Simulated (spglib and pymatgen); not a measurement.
Space group P6₃/mmc (No. 194); a = b = 8.5976 Å, c = 8.8016 Å, α = β = 90.00°, γ = 120.00°

```csv
atom,site,symmetry,x,y,z
Zr,12k,.m.,0.1979,0.3958,0.0482
Zr,6h,mm2,0.5363,0.0726,0.2500
Re,6h,mm2,0.2137,0.1068,0.2500
Re,2a,-3m.,0.0000,0.0000,0.0000
P,2c,-6m2,0.3333,0.6667,0.2500
```

**Question.** Compute the powder pattern for neutron radiation (λ = 1.5401 Å).

**Answer.** Simulated powder pattern, neutron, λ = 1.5401 Å (kinematic, ideal powder, no thermal factors, coherent scattering alone; the 30 strongest lines at most, above 1 %, up to 2θ = 90°):

| 2θ (°) | d (Å) | I/Imax (%) | hkl |
|---|---|---|---|
| 11.87 | 7.446 | 20 | (1 0 -1 0) |
| 31.44 | 2.842 | 9.7 | (2 0 -2 2) |
| 31.76 | 2.814 | 6.1 | (2 1 -3 0) |
| 32.77 | 2.730 | 11 | (1 0 -1 3) |
| 36.15 | 2.482 | 9.7 | (3 0 -3 0) |
| 37.61 | 2.389 | 56 | (3 0 -3 1) |
| 37.91 | 2.371 | 100 | (2 1 -3 2) |
| 39.04 | 2.304 | 40 | (2 0 -2 3) |
| 40.97 | 2.200 | 21 | (0004) |
| 41.99 | 2.149 | 22 | (2 2 -4 0) |
| 45.04 | 2.010 | 10 | (3 1 -4 1) |
| 54.26 | 1.689 | 6.2 | (3 1 -4 3) |
| 60.11 | 1.538 | 10 | (2 2 -4 4) |
| 62.89 | 1.476 | 31 | (3 2 -5 3) |
| 63.33 | 1.467 | 5.2 | (0006) |
| 64.87 | 1.436 | 46 | (3 0 -3 5) |
| 65.01 | 1.433 | 27 | (3 3 -6 0) |
| 66.17 | 1.411 | 43 | (5 0 -5 2) |
| 70.17 | 1.340 | 6.0 | (3 1 -4 5) |
| 72.59 | 1.301 | 8.0 | (2 1 -3 6) |
| 74.04 | 1.279 | 6.0 | (4 0 -4 5) |
| 75.15 | 1.263 | 8.2 | (3 0 -3 6) |
| 77.61 | 1.229 | 12 | (6 0 -6 1) |
| 77.97 | 1.224 | 16 | (4 3 -7 0) |
| 78.52 | 1.217 | 18 | (5 1 -6 3) |
| 79.78 | 1.201 | 29 | (3 3 -6 4) |
| 80.33 | 1.194 | 9.1 | (4 1 -5 5) |
| 80.54 | 1.191 | 15 | (2 0 -2 7) |
| 81.02 | 1.185 | 5.5 | (4 2 -6 4) |
| 81.35 | 1.181 | 6.1 | (5 2 -7 1) |

The structure is the DFT-relaxed one (GGA, GGA+U or r2SCAN) of Materials Project entry mp-1194469. (spglib and pymatgen; tolerance 0.01 Å.)
